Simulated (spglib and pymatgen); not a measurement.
## KVPbO4: one structure

Space group Pnma (No. 62); a = 7.851 Å, b = 5.897 Å, c = 10.333 Å, α = 90.00°, β = 90.00°, γ = 90.00°

```json
[
 {"atom": "K", "site": "4c", "symmetry": ".m.", "x": "0.1792", "y": "0.2500", "z": "0.0894"},
 {"atom": "V", "site": "4c", "symmetry": ".m.", "x": "0.2431", "y": "0.2500", "z": "0.4207"},
 {"atom": "Pb", "site": "4c", "symmetry": ".m.", "x": "0.0225", "y": "0.2500", "z": "0.7169"},
 {"atom": "O", "site": "4c", "symmetry": ".m.", "x": "0.0286", "y": "0.2500", "z": "0.3930"},
 {"atom": "O", "site": "4c", "symmetry": ".m.", "x": "0.2199", "y": "0.7500", "z": "0.0904"},
 {"atom": "O", "site": "8d", "symmetry": "1", "x": "0.3357", "y": "0.0067", "z": "0.3537"}
]
```

Q: List the spots of the zero-order Laue zone for the beam along [210].

A: one of each Friedel pair, out to 0.72 1/Å (kinematic intensities, thin crystal, no double diffraction; above 0.5 % of the strongest):

| hkl | g (1/Å) | d (Å) | I (%) |
|---|---|---|---|
| 002 | 0.194 | 5.166 | 33 |
| 1 -2 1 | 0.375 | 2.667 | 13 |
| 1 -2 -1 | 0.375 | 2.667 | 13 |
| 004 | 0.387 | 2.583 | 23 |
| 1 -2 2 | 0.411 | 2.434 | 26 |
| 1 -2 -2 | 0.411 | 2.434 | 26 |
| 1 -2 3 | 0.464 | 2.154 | 70 |
| 1 -2 -3 | 0.464 | 2.154 | 70 |
| 1 -2 4 | 0.530 | 1.886 | 6.1 |
| 1 -2 -4 | 0.530 | 1.886 | 6.1 |
| 006 | 0.581 | 1.722 | 100 |
| 1 -2 5 | 0.605 | 1.654 | 46 |
| 1 -2 -5 | 0.605 | 1.654 | 46 |
| 1 -2 6 | 0.684 | 1.461 | 3.6 |
| 1 -2 -6 | 0.684 | 1.461 | 3.6 |
| 2 -4 0 | 0.725 | 1.380 | 0.7 |

The structure is the DFT-relaxed one (GGA, GGA+U or r2SCAN) of Materials Project entry mp-541508. By spglib and pymatgen, symprec 0.01 Å.
